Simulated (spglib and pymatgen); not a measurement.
Simulated powder pattern, Fe Kα, λ = 1.93735 Å (kinematic, ideal powder, no thermal factors, no anomalous dispersion; the 14 strongest lines at most, above 1 %, up to 2θ = 90°):

```tsv
2θ (°)	I/Imax (%)
20.87	13
31.11	15
40.78	42
42.41	100
42.49	41
49.63	50
49.71	33
49.84	82
59.93	17
62.00	14
67.35	22
72.88	22
83.48	25
88.07	14
```

Question: Pick the candidate that matches the pattern.
A. YAl2Pd5, I4/mmm (No. 139), a = b = 4.1109 Å, c = 14.8902 Å, α = β = γ = 90.00°
B. YSnGe, Cmcm (No. 63), a = 4.2295 Å, b = 16.8135 Å, c = 4.0320 Å, α = β = γ = 90.00°
C. YSnPd, Pnma (No. 62), a = 7.2234 Å, b = 4.6159 Å, c = 7.9528 Å, α = β = γ = 90.00°
D. Y(SiPd)2, I4/mmm (No. 139), a = b = 4.1383 Å, c = 9.9233 Å, α = β = γ = 90.00°

Answer: C, YSnPd, Pnma (No. 62), a = 7.2234 Å, b = 4.6159 Å, c = 7.9528 Å, α = β = γ = 90.00°

Other candidates: YSnGe, DFT-relaxed, Materials Project mp-1206177; Y(SiPd)2, DFT-relaxed, Materials Project mp-4822; YAl2Pd5, DFT-relaxed, Materials Project mp-1078938.

Coordinates from mp-1095628 of the Materials Project (computed, not measured). Worked out with spglib and pymatgen to 0.01 Å.
